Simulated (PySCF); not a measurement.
Computed shifts of a molecule C₃H₈ClFSi, PySCF with HF/pcSseg-1, GIAO, gas phase, equivalent atoms averaged, in ppm (number of nuclei): ¹³C: 43.3 (1), 20.5 (1), 1.4 (1). ²⁹Si: 16.9 (1). ¹⁹F: -155.7 (1). ¹H: 4.84 (1), 3.89 (1), 3.50 (1), 1.61 (1), 0.68 (1), 0.61 (3). References: ¹³C against TMS (σ = 192.6 ppm); ²⁹Si against TMS (σ = 393.8 ppm); ¹⁹F against CFCl3 (σ = 238.5 ppm); ³⁵Cl against HCl (σ = 958.2 ppm); ¹H against TMS (σ = 31.99 ppm), references at their B3LYP-D3(BJ)/def2-TZVP geometries, non-relativistic (without spin–orbit terms, shifts of atoms bonded to Cl or Br come out too high). Coordinates come from a ωB97X-D3(BJ)/def2-SVP optimisation. One conformer was computed; it need not be the lowest.

Q: Which molecule gave these data?
A) C[C@H](Cl)[C@@H](F)[SiH3]
B) CC[Si@@](C)(F)Cl
C) CC(C)(F)[SiH2]Cl
D) C[Si@H](F)CCCl

A: D, C[Si@H](F)CCCl
